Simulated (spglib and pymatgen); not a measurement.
V$_{2}$O$_{5}$ in Pmmn

```cif
data_O10V4
_chemical_formula_sum 'V4 O10'
_space_group_name_H-M_alt 'Pmmn :1'
_space_group_IT_number 59
_space_group_name_Hall 'P 2 2ab -1ab'
_cell_length_a 3.55175
_cell_length_b 11.60442
_cell_length_c 4.26336
_cell_angle_alpha 90.000
_cell_angle_beta 90.000
_cell_angle_gamma 90.000
loop_
_space_group_symop_operation_xyz
  'x, y, z'
  '-x, -y, z'
  'x+1/2, -y+1/2, -z'
  '-x+1/2, y+1/2, -z'
  '-x+1/2, -y+1/2, -z'
  'x+1/2, y+1/2, -z'
  '-x, y, z'
  'x, -y, z'
loop_
_atom_site_label
_atom_site_type_symbol
_atom_site_symmetry_multiplicity
_atom_site_Wyckoff_symbol
_atom_site_fract_x
_atom_site_fract_y
_atom_site_fract_z
_atom_site_occupancy
V1 V 4 e 0.50000 0.35170 0.11141 1
O1 O 2 a 0.00000 0.00000 0.99364 1
O2 O 4 e 0.00000 0.14668 0.51400 1
O3 O 4 e 0.00000 0.31810 0.00584 1
```

Q: Decompose the zone-centre vibrations into irreducible representations and say which are IR or Raman active.

A: Point group mmm, 14 atoms in the primitive cell, 42 modes. Γ = 7Ag + 3B1g + 4B2g + 7B3g + 3Au + 7B1u + 7B2u + 4B3u. Acoustic: B1u + B2u + B3u. IR active: 6B1u + 6B2u + 3B3u. Raman active: 7Ag + 3B1g + 4B2g + 7B3g. Silent: 3Au. (Labels as in phonopy's character tables, standard setting.)

Q: Which tensor components does the point group allow?

A: 
```
Quantity                                                                               Result
------------------------  -------------------------------------------------------------------
Point group                                                                               mmm
Centre of inversion                                                                       yes
Chiral (Sohncke) group                                                                     no
Spontaneous polarisation                                                            forbidden
Dielectric tensor                                       3 independent; non-zero ε11, ε22, ε33
Piezoelectric tensor                                                                 all zero
Elastic tensor            9 independent; non-zero C11, C12, C13, C22, C23, C33, C44, C55, C66
```

(Cartesian frame: a along x, b in the xy plane; Voigt indices.)

Coordinates from mp-25279 of the Materials Project (computed, not measured). Analysis: spglib and pymatgen, 0.01 Å.
